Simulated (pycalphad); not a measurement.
Effect of Al content in Mg-Al-Li

All values are pycalphad results on the COST 507 light-alloy database (1999) (1 atm), not direct measurements. The database dates from 1999; later assessments differ in places, in temperatures and in the compounds included. Phase fractions are per mole of atoms.

```csv
alloy,liquidus (K),first solid,solidus (K),phases at 550 K
Mg-1.12Al-1.51Li (at.%),913,HCP_A3,897,HCP_A3 1.00
Mg-2.24Al-1.51Li (at.%),907,HCP_A3,874,HCP_A3 1.00
Mg-4.48Al-1.51Li (at.%),894,HCP_A3,825,HCP_A3 1.00
Mg-6.72Al-1.51Li (at.%),882,HCP_A3,779,"HCP_A3 0.97, ALMG_GAMMA 0.03"
Mg-13.44Al-1.51Li (at.%),842,HCP_A3,693,"HCP_A3 0.79, ALMG_GAMMA 0.21, ALLI under 0.01"
Mg-17.92Al-1.51Li (at.%),812,HCP_A3,689,"HCP_A3 0.66, ALMG_GAMMA 0.33, ALLI 0.01"
```

Database names, with the compositions (at.%) that they take in these runs: ALLI: Al 50 Li 49 Mg 0; ALMG_GAMMA: Mg 59 Al 41. HCP_A3 is hcp.
